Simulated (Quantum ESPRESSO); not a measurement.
## Electric field gradients in Na3TlF6

```yaml
crystal:
  lattice:
    - [0.00000, 4.37610, 4.37610]
    - [4.37610, 0.00000, 4.37610]
    - [4.37610, 4.37610, 0.00000]
  atoms:
    - { symbol: Na, position: [0.25000, 0.25000, 0.25000] }
    - { symbol: Na, position: [0.75000, 0.75000, 0.75000] }
    - { symbol: Na, position: [0.50000, 0.50000, 0.50000] }
    - { symbol: Tl, position: [0.00000, 0.00000, 0.00000] }
    - { symbol: F, position: [0.24811, 0.24811, 0.75189] }
    - { symbol: F, position: [0.75189, 0.75189, 0.24811] }
    - { symbol: F, position: [0.75189, 0.24811, 0.24811] }
    - { symbol: F, position: [0.24811, 0.75189, 0.75189] }
    - { symbol: F, position: [0.24811, 0.75189, 0.24811] }
    - { symbol: F, position: [0.75189, 0.24811, 0.75189] }
```
Geometry: a computed entry of the Materials Project; it was not checked against measured cells. It is Na3TlF6 in Fm-3m; whether this form has been observed was not checked. Stability against distortions was not tested.

Principal values are ordered |Vxx| ≤ |Vyy| ≤ |Vzz|, η = (Vxx − Vyy)/Vzz, and C_Q = eQVzz/h is given by its size. Cores are frozen. Against all-electron runs on small test molecules, this scheme's |Vzz| missed by −6 to +4 % (−29 % in KF) on F.

Quadrupole moments taken as inputs (sizes, barn, from the tables of PySCF and pymatgen): ²³Na 0.104.

Question: What do the calculations give at each independent site (field gradients by the PAW reconstruction of the field gradient on a scalar-relativistic PBE ground state (a modified build of Quantum ESPRESSO, JTH datasets), 30 Ha, k-mesh 5×5×5 through Γ)?

Answer: 
| site | site symmetry | Vzz (10²¹ V/m²) | η_Q | ∣C_Q∣ (MHz) |
|---|---|---|---|---|
| Na1 (atoms 1, 2) | -43m | 0 | – | 0 (²³Na) |
| Na2 (atom 3) | m-3m | 0 | – | 0 (²³Na) |
| Tl (atom 4) | m-3m | 0 | – | – |
| F (atoms 5, 6, 7, 8, 9, 10) | 4mm | 8.66 | 0.00 | – |
